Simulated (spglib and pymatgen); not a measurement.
## LaNO4: one structure

Consider the following.

```yaml
crystal:
  lattice:
    - [4.02486, 0.00000, 0.00000]
    - [0.00000, 4.77072, 0.00000]
    - [0.00000, 0.00000, 8.02680]
  atoms:
    - { symbol: La, position: [0.50000, 0.50000, 0.13029] }
    - { symbol: La, position: [0.00000, 0.00000, 0.86971] }
    - { symbol: N, position: [0.50000, 0.50000, 0.63101] }
    - { symbol: N, position: [0.00000, 0.00000, 0.36899] }
    - { symbol: O, position: [0.50000, 0.50000, 0.47764] }
    - { symbol: O, position: [0.00000, 0.00000, 0.52236] }
    - { symbol: O, position: [0.00000, 0.50000, 0.97196] }
    - { symbol: O, position: [0.50000, 0.00000, 0.02804] }
    - { symbol: O, position: [0.00000, 0.22713, 0.28748] }
    - { symbol: O, position: [0.00000, 0.77287, 0.28748] }
    - { symbol: O, position: [0.50000, 0.27287, 0.71252] }
    - { symbol: O, position: [0.50000, 0.72713, 0.71252] }
```

### Question
Reduce this cell to its standard setting and name the space group.

### Answer
Orthorhombic, point group mmm, Pearson symbol oP12; the primitive cell holds 12 atoms. Sites, in one of the equivalent choices of origin:

Space group Pmmn, origin choice 1 (No. 59); a = 4.025 Å, b = 4.771 Å, c = 8.027 Å, α = 90.00°, β = 90.00°, γ = 90.00°

```tsv
atom	site	symmetry	x	y	z
La	2a	mm2	0.0000	0.0000	0.8697
N	2a	mm2	0.0000	0.0000	0.3690
O	2a	mm2	0.0000	0.0000	0.5224
O	2b	mm2	0.5000	0.0000	0.0280
O	4e	m..	0.0000	0.2271	0.2875
```

Structure: Materials Project mp-1222947, relaxed with DFT. Analysis: spglib and pymatgen, 0.01 Å.
